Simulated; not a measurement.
**1T-CdClBr monolayer in a perpendicular field**

Aim: how the 1T-CdClBr monolayer screens a field along its normal, and what the field does to its bands. A positive field points along +c.

Program: an electronic-structure code. Level of theory: plane-wave DFT, PBE-D3(BJ), built-in PAW (set soft_1); PAW set soft_1. Results are calculated unless marked as measured.

## 1. Set-up

The cell holds 3 atoms: 1 Br, 1 Cd and 1 Cl. Cell: a = 3.990 Å, b = 3.990 Å, c = 35.174 Å, α = 90.0°, β = 90.0°, γ = 120.0°. Vacuum lies along c.

## 2. Relaxation

The starting cell is a guess, so the in-plane lattice and the atoms are relaxed first, with the slab cut off from its images along the normal.

Contents of input.yaml:

```yaml
crystal:
  lattice:
    - [3.99, 0.0, 0.0]
    - [-1.995, 3.4554413611, 0.0]
    - [0.0, 0.0, 35.173852475]
  atoms:
    - { symbol: Br, position: [0.6666666667, 0.3333333333, 0.4705199697] }
    - { symbol: Cd, position: [0.0, 0.0, 0.5040512777] }
    - { symbol: Cl, position: [0.3333333333, 0.6666666667, 0.5294800303] }
  periodic: [true, true, false]
kpoints:
  mp_grid: { grid: [12, 12, 1] }
hamiltonian:
  xc: pbe
  dispersion: d3bj
  pseudopotentials: { kind: paw, paw: { folder: soft_1 } }
scf:
  occupations: { method: fermi_dirac, width: 0.05 }
  convergence: { dr2_threshold: 1.0e-09 }
relax:
  f_tol: 0.004
  max_steps: 90
  cell: {}
output:
  write_potential: true
  write_density: true
  volumetric_format: npy
```

Started as:

```
$ dft run input.yaml --threads 2 --pin off --max-ram 3072MiB --backend cpu --events-out ev --progress --plain --runs-dir out
```

Numbers of over 12 decimals in the logs are rounded to 6 here.

What it wrote:

```text
Warning: relax.cell: scf.convergence.dr2_threshold = 1e-9 eV is looser than the 2.05792491257e-10 eV advised for a relaxation that steers and ends on the stress (1e-10 eV for each atom of the cell: 3, times the square of relax.cell.stress_2d_tol = 0.05 N/m over 12.1 Å (the atoms' height at the walk's start and 5 Å past either face), 4.141e-2 GPa, over a crystal's default 0.05). What an SCF threshold leaves in a stress goes as its square root, and in the free energy as the threshold itself, and one threshold admits the most on a small cell: [figures from the program's tests cut] Set scf.convergence.dr2_threshold to 2.05792491257e-10 eV or tighter. [rest of the remark cut]
Engine: dft, aarch64-unknown-linux-gnu
Pseudopotentials: kind: paw
Pseudopotential: Br, paw, valence charge 7, recommended cutoff 420 eV (normal), soft_1/Br.paw
Pseudopotential: Cd, paw, valence charge 20, recommended cutoff 420 eV (normal), soft_1/Cd.paw
Pseudopotential: Cl, paw, valence charge 7, recommended cutoff 420 eV (normal), soft_1/Cl.paw
Functional definition: PBE
  parameter kappa = 0.804
  parameter beta = 0.066725
  exchange = pbe_x(kappa = kappa, mu = beta*pi^2/3)
  correlation = pbe_c(beta = beta)
Crystal: 3 atoms, lattice volume = 484.949 Å³
Basis set: ecut = 420 eV, 9561 PW (Γ), exchange–correlation on 54×54×480 points (8 copies of the dense FFT grid, shifted against one another)
Bands: 21, of which v1, the nominal top of the filled ones, is band 17 counted from 1 (16 counted from 0)
Symmetry: 6 space group operations
Space group: P3m1 (ITA 156), of the structure as read, at distance tolerance 7.9e-5 Å
k-points: 19 of 144 (time reversal used)
Non-local potential: Br, projectors of the file, l = 0: 2, l = 1: 2, l = 2: 2
Non-local potential: Cd, projectors of the file, l = 0: 3, l = 1: 2, l = 2: 2, l = 3: 1
Non-local potential: Cl, projectors of the file, l = 0: 2, l = 1: 2, l = 2: 1
PAW form: soft (Blöchl's): semilocal exchange-correlation on the pseudo side does not see the compensation charge
PAW one-centre angular grid: Br, 110 points (default); XC on 64 Gauss nodes
PAW one-centre angular grid: Cd, 590 points (default); XC on 64 Gauss nodes
PAW one-centre angular grid: Cl, 110 points (default); XC on 64 Gauss nodes
Initial density: superposition of atomic densities (neutral atoms: chi_scale 0, normalization atom)
Initial wavefunctions: pseudopotential atomic-orbital guess
Functional: x = pbe(κ = 0.804, μ = 0.219515), c = pbe(β = 0.066725)
SCF iter   1: F=—  HF=-12119.988649 eV  |F-HF|=—  |Δ(HF+E_count)|=         —  Δρ=1.31e-2  dr2=1.59e0  ethr=3.10e-3  ⟨swp⟩=15.1  Hψ=3549  notcnv=0
preconditioner: auto → Resta (q_TF=auto, 1.752 Å⁻¹)  ε∞=1.5  [insulator: Δε(μ)=4.040 eV  Ē_g=12.386 eV  σ=0.050 eV  W_gap=1.00  n_scr=18 (ndim 8)  ℏωp=8.6 eV  f_vac=0.832  D(μ)=0.00/eV (n_scr^D=0)  ε∞_Penn≈1.5  vacuum switching on, ρ_ref=1.1e-2 e/Å³]
SCF iter   2: F=—  HF=-12119.451481 eV  |F-HF|=—  |Δ(HF+E_count)|=   5.37e-1  Δρ=5.79e-3  dr2=1.06e-1  ethr=3.10e-3  ⟨swp⟩=4.2  Hψ=1012  notcnv=0
SCF iter   3: F=—  HF=-12119.427749 eV  |F-HF|=—  |Δ(HF+E_count)|=   2.37e-2  Δρ=2.20e-3  dr2=2.35e-2  ethr=3.11e-4  ⟨swp⟩=4.7  Hψ=1220  notcnv=0
SCF iter   4: F=—  HF=-12119.426108 eV  |F-HF|=—  |Δ(HF+E_count)|=   1.64e-3  Δρ=7.91e-4  dr2=5.78e-3  ethr=6.90e-5  ⟨swp⟩=4.2  Hψ=948  notcnv=0
SCF iter   5: F=—  HF=-12119.425555 eV  |F-HF|=—  |Δ(HF+E_count)|=   5.53e-4  Δρ=2.89e-4  dr2=4.98e-4  ethr=1.70e-5  ⟨swp⟩=3.5  Hψ=866  notcnv=0
SCF iter   6: F=—  HF=-12119.425564 eV  |F-HF|=—  |Δ(HF+E_count)|=   8.85e-6  Δρ=7.62e-5  dr2=1.67e-5  ethr=1.47e-6  ⟨swp⟩=3.0  Hψ=840  notcnv=0
SCF iter   7: F=—  HF=-12119.425573 eV  |F-HF|=—  |Δ(HF+E_count)|=   9.54e-6  Δρ=1.74e-5  dr2=1.43e-6  ethr=4.90e-8  ⟨swp⟩=3.2  Hψ=876  notcnv=0
SCF iter   8: F=—  HF=-12119.425625 eV  |F-HF|=—  |Δ(HF+E_count)|=   5.18e-5  Δρ=4.19e-6  dr2=4.80e-8  ethr=4.20e-9  ⟨swp⟩=3.0  Hψ=803  notcnv=0
SCF iter   9: F=—  HF=-12119.425625 eV  |F-HF|=—  |Δ(HF+E_count)|=   5.26e-8  Δρ=9.20e-7  dr2=4.29e-9  ethr=1.41e-10  ⟨swp⟩=3.5  Hψ=964  notcnv=0
SCF iter  10: F=-12119.425625 eV  HF=-12119.425625 eV  |F-HF|=1.06e-9  |Δ(HF+E_count)|=  4.00e-10  Δρ=2.39e-7  dr2=2.46e-10  ethr=2.94e-12  ⟨swp⟩=12.3  Hψ=3235  notcnv=0
SCF 1 converged in 10 iterations: F = -12119.425625 eV  dr2 = 2.46e-10
  greatest PAW one-centre occupation: 1.000 electrons in one spin orbital (limit 2), on the Cd atom at site 1 (counted from 0), in its partial waves of l = 0
relax step   1: F+E_penalty+E_count = -12119.42562527 eV  Δ(F+E_penalty+E_count) = +0.000e0 eV  max|allowed force component| = 3.154e0 eV/Å  Δτ_max = 0.0000 Å  P = +9.408 N/m  Ω = 484.949 Å³  fix = [c, alpha, beta]  reactions: c +0.000 N/m  (10 SCF iters, accepted)
Crystal: 3 atoms, lattice volume = 491.607 Å³
Basis set: ecut = 420 eV, 9669 PW (Γ), exchange–correlation on 54×54×480 points (8 copies of the dense FFT grid, shifted against one another)
Initial density: handed on by an earlier stage of this run
Initial wavefunctions: those handed on with the density
iter 1 solved again at ethr=1.05e-4 eV; its pass at ethr=3.10e-3 eV (dr2=3.58e-2 eV) is discarded
SCF iter   1: F=—  HF=-12120.390814 eV  |F-HF|=—  |Δ(HF+E_count)|=         —  Δρ=2.46e-3  dr2=3.33e-2  ethr=1.05e-4  ⟨swp⟩=3.1  Hψ=3302  notcnv=0
preconditioner: auto → Resta (q_TF=auto, 1.748 Å⁻¹)  ε∞=1.5  [insulator: Δε(μ)=3.586 eV  Ē_g=12.279 eV  σ=0.050 eV  W_gap=1.00  n_scr=18 (ndim 8)  ℏωp=8.5 eV  f_vac=0.825  D(μ)=0.00/eV (n_scr^D=0)  ε∞_Penn≈1.5  vacuum switching on, ρ_ref=1.1e-2 e/Å³]
SCF iter   2: F=—  HF=-12120.382759 eV  |F-HF|=—  |Δ(HF+E_count)|=   8.06e-3  Δρ=1.17e-3  dr2=3.69e-3  ethr=9.80e-5  ⟨swp⟩=3.0  Hψ=676  notcnv=0
SCF iter   3: F=—  HF=-12120.382911 eV  |F-HF|=—  |Δ(HF+E_count)|=   1.52e-4  Δρ=4.34e-4  dr2=1.10e-3  ethr=1.08e-5  ⟨swp⟩=2.3  Hψ=653  notcnv=0
SCF iter   4: F=—  HF=-12120.382873 eV  |F-HF|=—  |Δ(HF+E_count)|=   3.79e-5  Δρ=1.63e-4  dr2=4.02e-4  ethr=3.23e-6  ⟨swp⟩=3.2  Hψ=739  notcnv=0
SCF iter   5: F=—  HF=-12120.382807 eV  |F-HF|=—  |Δ(HF+E_count)|=   6.63e-5  Δρ=4.80e-5  dr2=1.17e-5  ethr=1.18e-6  ⟨swp⟩=2.5  Hψ=601  notcnv=0
SCF iter   6: F=—  HF=-12120.382812 eV  |F-HF|=—  |Δ(HF+E_count)|=   5.07e-6  Δρ=1.76e-5  dr2=1.26e-6  ethr=3.44e-8  ⟨swp⟩=3.4  Hψ=902  notcnv=0
SCF iter   7: F=—  HF=-12120.382849 eV  |F-HF|=—  |Δ(HF+E_count)|=   3.71e-5  Δρ=4.81e-6  dr2=1.07e-7  ethr=3.71e-9  ⟨swp⟩=2.6  Hψ=747  notcnv=0
SCF iter   8: F=—  HF=-12120.382849 eV  |F-HF|=—  |Δ(HF+E_count)|=   5.31e-8  Δρ=1.04e-6  dr2=5.51e-9  ethr=3.14e-10  ⟨swp⟩=3.2  Hψ=768  notcnv=0
[...]
SCF iter   5: F=—  HF=-12120.708476 eV  |F-HF|=—  |Δ(HF+E_count)|=   5.31e-5  Δρ=5.32e-5  dr2=9.07e-6  ethr=1.10e-6  ⟨swp⟩=2.5  Hψ=596  notcnv=0
SCF iter   6: F=—  HF=-12120.708483 eV  |F-HF|=—  |Δ(HF+E_count)|=   7.18e-6  Δρ=1.73e-5  dr2=1.11e-6  ethr=2.67e-8  ⟨swp⟩=3.4  Hψ=850  notcnv=0
SCF iter   7: F=—  HF=-12120.708536 eV  |F-HF|=—  |Δ(HF+E_count)|=   5.30e-5  Δρ=3.47e-6  dr2=4.84e-8  ethr=3.27e-9  ⟨swp⟩=2.8  Hψ=764  notcnv=0
SCF iter   8: F=—  HF=-12120.708536 eV  |F-HF|=—  |Δ(HF+E_count)|=   3.70e-8  Δρ=7.24e-7  dr2=2.54e-9  ethr=1.42e-10  ⟨swp⟩=3.2  Hψ=821  notcnv=0
SCF iter   9: F=-12120.708536 eV  HF=-12120.708536 eV  |F-HF|=8.37e-10  |Δ(HF+E_count)|=   2.78e-9  Δρ=2.02e-7  dr2=1.51e-10  ethr=2.94e-12  ⟨swp⟩=11.4  Hψ=3040  notcnv=0
SCF 3 converged in 9 iterations: F = -12120.708536 eV  dr2 = 1.51e-10
relax step   3: F+E_penalty+E_count = -12120.70853620 eV  Δ(F+E_penalty+E_count) = -3.257e-1 eV  max|allowed force component| = 4.901e-1 eV/Å  Δτ_max = 0.1935 Å  P = +0.271 N/m  Ω = 486.018 Å³  energy of the carried Pulay correction = -2.570e-5 eV  fix = [c, alpha, beta]  reactions: c +0.000 N/m  (9 SCF iters, accepted)
[...]
relax step   4: F+E_penalty+E_count = -12120.74511738 eV  Δ(F+E_penalty+E_count) = -3.658e-2 eV  max|allowed force component| = 6.418e-2 eV/Å  Δτ_max = 0.0939 Å  P = -0.303 N/m  Ω = 477.029 Å³  energy of the carried Pulay correction = +1.930e-4 eV  fix = [c, alpha, beta]  reactions: c -0.000 N/m  (9 SCF iters, accepted)
[...]
relax step   5: F+E_penalty+E_count = -12120.74697709 eV  Δ(F+E_penalty+E_count) = -1.860e-3 eV  max|allowed force component| = 3.207e-2 eV/Å  Δτ_max = 0.0156 Å  P = -0.223 N/m  Ω = 473.219 Å³  energy of the carried Pulay correction = +2.875e-4 eV  fix = [c, alpha, beta]  reactions: c -0.000 N/m  (8 SCF iters, accepted)
[...]
relax step   6: F+E_penalty+E_count = -12120.74770365 eV  Δ(F+E_penalty+E_count) = -7.266e-4 eV  max|allowed force component| = 2.152e-2 eV/Å  Δτ_max = 0.0060 Å  P = -0.068 N/m  Ω = 469.978 Å³  energy of the carried Pulay correction = +3.688e-4 eV  fix = [c, alpha, beta]  reactions: c -0.000 N/m  (7 SCF iters, accepted)
[...]
relax step   7: F+E_penalty+E_count = -12120.74779448 eV  Δ(F+E_penalty+E_count) = -9.083e-5 eV  max|allowed force component| = 2.697e-3 eV/Å  Δτ_max = 0.0022 Å  P = -0.001 N/m  Ω = 469.313 Å³  energy of the carried Pulay correction = +3.856e-4 eV  fix = [c, alpha, beta]  reactions: c -0.000 N/m  (7 SCF iters, accepted)
Initial wavefunctions: pseudopotential atomic-orbital guess (no wavefunctions were taken with the density)
iter 1 solved again at ethr=2.49e-6 eV; its pass at ethr=3.10e-3 eV (dr2=8.48e-4 eV) is discarded
SCF iter   1: F=—  HF=-12120.747437 eV  |F-HF|=—  |Δ(HF+E_count)|=         —  Δρ=1.95e-5  dr2=4.02e-7  ethr=2.49e-6  ⟨swp⟩=4.5  Hψ=5014  notcnv=0
eigensolver tolerance schedule: the retry pair's looser diagonalisation over-reported the residual by 2107.45 of it (diagonalisation noise at an unbounded share of the residual, at the tolerance the schedule requests for it); recorded, not acted on — ethr = c·dr2/N_el stays at c = 1.0e-1
preconditioner: auto → Resta (q_TF=auto, 1.762 Å⁻¹)  ε∞=1.5  [insulator: Δε(μ)=3.351 eV  Ē_g=12.081 eV  σ=0.050 eV  W_gap=1.00  n_scr=18 (ndim 8)  ℏωp=8.7 eV  f_vac=0.810  D(μ)=0.00/eV (n_scr^D=0)  ε∞_Penn≈1.5  vacuum switching on, ρ_ref=1.1e-2 e/Å³]
SCF iter   2: F=—  HF=-12120.747463 eV  |F-HF|=—  |Δ(HF+E_count)|=   2.61e-5  Δρ=9.47e-6  dr2=1.91e-7  ethr=1.18e-9  ⟨swp⟩=5.2  Hψ=1379  notcnv=0
SCF iter   3: F=—  HF=-12120.747463 eV  |F-HF|=—  |Δ(HF+E_count)|=   4.73e-8  Δρ=4.22e-6  dr2=1.65e-8  ethr=5.63e-10  ⟨swp⟩=2.7  Hψ=662  notcnv=0
SCF iter   4: F=—  HF=-12120.747463 eV  |F-HF|=—  |Δ(HF+E_count)|=   2.75e-8  Δρ=1.13e-6  dr2=3.71e-9  ethr=4.85e-11  ⟨swp⟩=3.3  Hψ=894  notcnv=0
SCF iter   5: F=-12120.747463 eV  HF=-12120.747463 eV  |F-HF|=1.15e-10  |Δ(HF+E_count)|=  7.17e-10  Δρ=3.66e-7  dr2=8.91e-10  ethr=2.94e-12  ⟨swp⟩=18.3  Hψ=3606  notcnv=0
SCF 8 converged in 5 iterations: F = -12120.747463 eV  dr2 = 8.91e-10
relax step   8: F+E_penalty+E_count = -12120.74746319 eV  Δ(F+E_penalty+E_count) = +3.313e-4 eV  max|allowed force component| = 2.753e-3 eV/Å  Δτ_max = 0.0000 Å  P = -0.003 N/m  Ω = 469.313 Å³  fix = [c, alpha, beta]  reactions: c -0.000 N/m  stress off target by 3.40e-3 N/m on what of the cell is left free  SCF on the basis re-selected at this cell (its energy is not comparable with the rows above)  (5 SCF iters)
basis re-selected at this cell: Δ(F+E_penalty+E_count) = +3.313e-4 eV, ΔP = -0.002 N/m vs the last step (what re-selecting the basis moved, of the pressure what is left beyond the Pulay correction that the steps carried, after the strain that the cell walked since its last selection, with what the two solves' SCF thresholds leave and, on support functions, any second-order correction that the steps lacked; it is no m [...]
WARN: The output density's exchange-correlation potential varies sharply where the density is thin. Do not read a vacuum level from v_tot or v_xc, or from such a field of the output density. On a cell that repeats whose density bears no net charge and no dipole along the vacuum's axis use v_es (v_loc + v_h of the components); under efield.dipole_correction with no amplitude use v_es + v_field, which holds any externa [...]
SCF converged after 5 iterations
Free energy (F): -12120.747463 eV
Harris-Foulkes:  -12120.747463 eV  (|F-HF|=1.15e-10)
Internal energy: -12120.747463 eV  (E = F + TS)
E sigma→0 (E₀):  -12120.747463 eV
Fermi energy:    -5.604369 eV
--- Per-component energies (eV) ---
  E_band       = -959.572183
  E_kinetic    = 723.781667
  E_local      = -63237.644067  (includes V_loc(G=0)·N_el)
  E_nonlocal   = 204.775127
  E_hartree    = 31168.661539
  E_xc         = -459.957179
  E_vxc        = -420.131618  (∫ρ·V_xc dr)
  E_paw        = -7073.615876  (= ΣΔE_a)
  E_vpaw       = -567.677269  (= ΣTr[D̂ρ^β])
  E_aug_tail   = 0.000442  (compensation charges beyond the density's cutoff)
  E_ewald      = 26553.822089
  E_disp       = -0.571206  (pairwise vdW)
  E_smearing   = -0.000000  (= −TS)
  E_closure    = 0.000000  (closes the sum)
  Σ components = -12120.747463   (vs F -12120.747463, Δ=0.00e0)
--- Forces (eV/Å), atoms counted from 1 ---
  atom   1  Br     0.00000000    -0.00000000    -0.00275067
  atom   2  Cd     0.00000000    -0.00000000     0.00117257
  atom   3  Cl     0.00000000     0.00000000     0.00158376
  max |Σ_I F_I| component: 5.66e-6 eV/Å
--- 2D stress c σ (N/m, compression-positive) ---
       -0.003402       0.000000       0.000000
        0.000000      -0.003402      -0.000000
        0.000000      -0.000000      -0.000000
  P = ½ c Tr σ = -0.0034 N/m
--- Band table (eV; the first three rows and the last of 19) ---
  k-point 0: bands = [... 13 lower, -8.2843, -8.2843, -7.3293, -7.3293, -3.9789, -1.7557 (-1.7557°), -0.3647, -0.1710]
  k-point 1: bands = [... 13 lower, -8.3277, -8.2593, -7.5368, -7.3555, -3.7802, -1.4971 (-1.4971°), -0.3065, -0.1227]
  k-point 2: bands = [... 13 lower, -8.4507, -8.2005, -7.9787, -7.4179, -3.3589, -0.9772 (-0.9772°), -0.2378, 0.0608]
  k-point 18: bands = [... 13 lower, -9.5581, -9.2981, -8.0534, -7.8053, -2.7617, 0.3253, 0.4101, 1.7037]
  ° read free of the cell's end (the report's vacuum.weakly_bound_levels)
--- Relaxed structure (7 steps of the walk, 7 accepted, 1 SCFs on fresh bases) ---
  F+E_penalty+E_count = -12120.74746319 eV   max|allowed force component| = 2.753e-3 eV/Å   (the final SCF, on the basis selected at the relaxed cell)
  cell:  # Å, volume = 469.3125 Å³
    - [3.925146, 0, 0]
    - [-1.962573, 3.399276, 0]
    - [0, 0, 35.173852475]
  atoms:
    - { symbol: Br, position: [0.666667, 0.333333, 0.457252] }
    - { symbol: Cd, position: [-1.6374342616708e-19, -3.274868523341597e-19, 0.503182] }
    - { symbol: Cl, position: [0.333333, 0.666667, 0.543617] }
```

Elapsed: 78 s, on 2 threads of Arm Neoverse V1, shared host; peak memory 0.66 GiB; 2.6 min of CPU time.

Step by step:

```
step  energy less that of the first step (eV)  largest force component (eV/Å)  volume (Å³)
   1                                   0.0000                          3.1542       484.95
   2                                  -0.9572                          1.6251       491.61
   3                                  -1.2829                          0.4901       486.02
   4                                  -1.3195                          0.0642       477.03
   5                                  -1.3214                          0.0321       473.22
   6                                  -1.3221                          0.0215       469.98
   7                                  -1.3222                          0.0027       469.31
  8*                                  -1.3218                          0.0028       469.31
```

Relaxation steps marked * repeat the geometry before them on a plane-wave basis chosen anew for their cell, so energy and pressure can jump there.

The run keeps the 6 symmetry operations that it works with, so distortions that break them were not tested.

```csv
cell as run,before,after,change
a (Å),3.990,3.925,-1.6 %
b (Å),3.990,3.925,-1.6 %
```

The atoms that moved most (Å, along periodic axes as changes of fractional coordinates times the final cell, across vacuum about the mean position):

```
atom     dx     dy      dz  length
 Cl3  0.000  0.000   0.497   0.497
 Br1  0.000  0.000  -0.467   0.467
 Cd2  0.000  0.000  -0.031   0.031
```

Final coordinates:

```xyz
3
Lattice="3.9251 0.0000 0.0000 -1.9626 3.3993 0.0000 0.0000 0.0000 35.1739" Properties=species:S:1:pos:R:3
Br    1.9626    1.1331   16.0833
Cd    0.0000    0.0000   17.6988
Cl    0.0000    2.2662   19.1211
```

This step gave:

| Item | Value |
| --- | --- |
| gap on the k-mesh | 3.350 eV |

The lattice constant a goes from 3.990 to 3.925 Å.

(Continued in part 2 of 2.)

[Logs are printed without paths, hosts, clocks, repeated set-up lines and the standing remarks that a program may print on its own settings, such as how far it seeks lower states.]

[Hosts, paths, dates, database ids (printed as entryN), source tags and the programs' standing remarks are cut or masked in the printed files.]

[Maps of the electrostatic potential energy from the program leave out the sawtooth potential of an applied field or a dipole correction, so their vacuum need not be flat; planar profiles and work functions include it.]
